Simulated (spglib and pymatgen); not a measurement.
Simulated powder pattern, Cu Kα1, λ = 1.54056 Å (kinematic, ideal powder, no thermal factors, no anomalous dispersion; the 14 strongest lines at most, above 1 %, up to 2θ = 90°):

```tsv
2θ (°)	I/Imax (%)
15.79	28
22.36	67
22.46	68
27.41	24
27.57	68
31.90	100
35.72	25
35.85	19
39.18	27
39.36	61
39.42	29
45.84	22
51.43	19
51.58	20
```

### Question
Pick the candidate that matches the pattern.
(A) CsOsNO3, Pnma (No. 62), a = 8.6137 Å, b = 7.4652 Å, c = 8.3062 Å, α = β = γ = 90.00°
(B) CsCd(NO2)3, R3, hexagonal axes (No. 146), a = b = 7.9199 Å, c = 9.6211 Å, α = β = 90.00°, γ = 120.00°
(C) CsAg(NO3)2, C2/m (No. 12), a = 20.8480 Å, b = 5.7619 Å, c = 5.5917 Å, α = γ = 90.00°, β = 93.29°
(D) CsCa(NO2)3, R3, hexagonal axes (No. 146), a = b = 7.9114 Å, c = 9.7542 Å, α = β = 90.00°, γ = 120.00°

### Answer
D, CsCa(NO2)3, R3, hexagonal axes (No. 146), a = b = 7.9114 Å, c = 9.7542 Å, α = β = 90.00°, γ = 120.00°

Other candidates: CsCd(NO2)3, DFT-relaxed, Materials Project mp-6628; CsAg(NO3)2, DFT-relaxed, Materials Project mp-558217; CsOsNO3, DFT-relaxed, Materials Project mp-561383.

Structure: Materials Project mp-757826, relaxed with DFT. By spglib and pymatgen, symprec 0.01 Å.
